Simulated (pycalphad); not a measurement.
An equivalent pycalphad script:

```python
from pycalphad import Database, equilibrium, calculate, variables as v
import numpy as np
db = Database('COST507.tdb')
comps = ['SN', 'ZR', 'VA']
phases = ['BCC_A2', 'BCT_A5', 'HCP_A3', 'LIQUID', 'OMEGA', 'SN2ZR', 'SN3ZR5', 'SNZR4']
eq = equilibrium(db, comps, phases, {v.X('ZR'): 0.837, v.T: np.arange(2000, 499, -50), v.P: 101325, v.N: 1}, output=['HM', 'SM'])
```

All values are pycalphad results on the COST 507 light-alloy database (1999) (1 atm), not direct measurements. The database dates from 1999; later assessments differ in places, in temperatures and in the compounds included. Amounts are mole fractions of atoms. Kinetics are ignored, which matters at the lower temperatures.

Results at three of the temperatures:

```
T = 1950.00 K, P = 101325 Pa, N = 1 mol of atoms
G = -186634 J/mol, H = 64492 J/mol, S = 128.78 J/(mol K)  (SER reference)
chemical potentials (J/mol): Sn -388341, Zr -147353
phase             fraction      x(Sn)      x(Zr)
LIQUID              1.0000     0.1630     0.8370
```

```
T = 1500.00 K, P = 101325 Pa, N = 1 mol of atoms
G = -138163 J/mol, H = 400 J/mol, S = 92.38 J/(mol K)  (SER reference)
chemical potentials (J/mol): Sn -344420, Zr -97996
phase             fraction      x(Sn)      x(Zr)
SNZR4               0.6854     0.2000     0.8000
BCC_A2              0.3146     0.0824     0.9176
```

```
T = 1350.00 K, P = 101325 Pa, N = 1 mol of atoms
G = -124659 J/mol, H = -6126 J/mol, S = 87.80 J/(mol K)  (SER reference)
chemical potentials (J/mol): Sn -338351, Zr -83044
phase             fraction      x(Sn)      x(Zr)
SNZR4               0.7550     0.2000     0.8000
BCC_A2              0.2450     0.0490     0.9510
```

Changes of the phase set, refined by bisection:

```tsv
T (K)	phases above	phases below
1874.9	liquid	bcc + liquid
1868.5	bcc + liquid	bcc + SN3ZR5
1595.6	bcc + SN3ZR5	bcc + SNZR4
1254.0	bcc + SNZR4	hcp + SNZR4
```

Database names, with the compositions (at.%) that they take in these runs: SN3ZR5: Zr 62 Sn 38; SNZR4: Zr 80 Sn 20. BCC_A2 is bcc.
